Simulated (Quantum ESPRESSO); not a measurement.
# Predicting one run from its neighbours: the energy against the cutoff, NaI (I4mm, 2 atoms in the cell)

```
CELL_PARAMETERS angstrom
      0.00000     3.24471     3.24471
      3.24471     0.00000     3.24471
      3.24471     3.24471     0.00000
ATOMIC_POSITIONS crystal
  Na 0.00771 0.00771 0.99229
  I  0.50000 0.50000 0.50000
```

Method of the run: LDA (PZ), PSlibrary PAW (LDA, semicore) pseudopotentials (plane waves; Quantum ESPRESSO).

Base settings: ecutwfc = 90 Ry; occupations = smearing; smearing = fermi-dirac; degauss = 0.000734986 Ry; potentials = {Na: Na.upf, I: I.upf}; K_POINTS = automatic 3 3 3 0 0 0; conv_thr = 1e-10 Ry. In these runs: pseudopotentials = {Na: Na.pz-spn-kjpaw_psl.1.0.0.UPF, I: I.pz-dn-kjpaw_psl.1.0.0.UPF}.

The last step of the ladder, which sets the zero, is ecutwfc = 160 Ry.

The starting cell has typed, rounded lattice constants, without a prior relaxation at this level. Its lattice was rescaled by up to half a per cent. One atom was moved a little off its site on purpose.

An empirical form for the window shown: the miss falls exponentially with the largest wave vector, which goes as √cutoff: ln(ΔF) = a + b·√cutoff.

| ecutwfc | √cutoff (√Ry) | F less the last step's (meV/atom) | ln of it |
|---|---|---|---|
| 44 Ry | 6.633 | 162.18 | 5.089 |
| 56 Ry | 7.483 | 76.77 | 4.341 |
| 68 Ry | 8.246 | 29.40 | 3.381 |
| 80 Ry | 8.944 | ? | ? |
| 96 Ry | 9.798 | 3.71 | 1.311 |

Q: Fit the line to the 4 rows given and predict the withheld one.

A: Means: x̄ = 8.0400, ȳ = 3.5305. Σ(x − x̄)(y − ȳ) = -6.577 and Σ(x − x̄)² = 5.423, so b = -1.213 and a = ȳ − b·x̄ = 13.283; ΔF halves for each 0.57 in √cutoff. The largest residual of the fitted rows is 0.15. At x = 8.944 the line gives 2.434, that is 11.4 meV/atom. The run gave 11.92 meV/atom, a miss of 0.52 meV/atom (4 %). The table is a window of a longer ladder. The rows were chosen because the form fits them, the withheld one included, so this shows the method and is no test of the form.

Left out of this page: 2 runs of the series outside the window shown, repeating another row's setting, or not comparable.
